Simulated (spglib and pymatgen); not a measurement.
Simulated powder pattern, Co Kα, λ = 1.79026 Å (kinematic, ideal powder, no thermal factors, no anomalous dispersion; the 14 strongest lines at most, above 1 %, up to 2θ = 90°):

| 2θ (°) | I/Imax (%) |
|---|---|
| 26.15 | 4.2 |
| 30.77 | 2.9 |
| 32.17 | 5.1 |
| 37.32 | 18 |
| 40.81 | 10 |
| 46.14 | 43 |
| 49.12 | 100 |
| 53.81 | 33 |
| 57.36 | 7.6 |
| 69.67 | 7.1 |
| 75.82 | 12 |
| 81.80 | 8.2 |
| 85.49 | 37 |
| 87.69 | 9.7 |

Task: Which structure gives this pattern?
(A) Nb4V2Si5, Ibam (No. 72), a = 7.8757 Å, b = 16.4228 Å, c = 5.0006 Å, α = β = γ = 90.00°
(B) Nb4Co4Si7, I4/mmm (No. 139), a = b = 12.5101 Å, c = 4.9561 Å, α = β = γ = 90.00°
(C) Nb3Co2Si, Fd-3m, origin choice 1 (No. 227), a = b = c = 11.1907 Å, α = β = γ = 90.00°

Result: C, Nb3Co2Si, Fd-3m, origin choice 1 (No. 227), a = b = c = 11.1907 Å, α = β = γ = 90.00°

Other candidates: Nb4V2Si5, DFT-relaxed, Materials Project mp-1191280; Nb4Co4Si7, DFT-relaxed, Materials Project mp-984586.

Structure: Materials Project mp-505627, relaxed with DFT. By spglib and pymatgen, symprec 0.01 Å.
